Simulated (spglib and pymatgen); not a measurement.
## LaCeSn$_{6}$ in P4/mmm

Space group P4/mmm (No. 123); a = b = 4.7686 Å, c = 9.5278 Å, α = β = γ = 90.00°

```json
[
 {"atom": "La", "site": "1b", "symmetry": "4/mmm", "x": "0.0000", "y": "0.0000", "z": "0.5000"},
 {"atom": "Ce", "site": "1a", "symmetry": "4/mmm", "x": "0.0000", "y": "0.0000", "z": "0.0000"},
 {"atom": "Sn", "site": "1c", "symmetry": "4/mmm", "x": "0.5000", "y": "0.5000", "z": "0.0000"},
 {"atom": "Sn", "site": "1d", "symmetry": "4/mmm", "x": "0.5000", "y": "0.5000", "z": "0.5000"},
 {"atom": "Sn", "site": "4i", "symmetry": "2mm.", "x": "0.0000", "y": "0.5000", "z": "0.2467"}
]
```

Question: List all atoms of the conventional cell.

Answer: 8 atoms, in fractional coordinates:

```json
[
 {"atom": "La", "x": "0.0000", "y": "0.0000", "z": "0.5000"},
 {"atom": "Ce", "x": "0.0000", "y": "0.0000", "z": "0.0000"},
 {"atom": "Sn", "x": "0.5000", "y": "0.5000", "z": "0.0000"},
 {"atom": "Sn", "x": "0.5000", "y": "0.5000", "z": "0.5000"},
 {"atom": "Sn", "x": "0.0000", "y": "0.5000", "z": "0.2467"},
 {"atom": "Sn", "x": "0.0000", "y": "0.5000", "z": "0.7533"},
 {"atom": "Sn", "x": "0.5000", "y": "0.0000", "z": "0.2467"},
 {"atom": "Sn", "x": "0.5000", "y": "0.0000", "z": "0.7533"}
]
```

Coordinates from mp-1223176 of the Materials Project (computed, not measured). (spglib and pymatgen; tolerance 0.01 Å.)
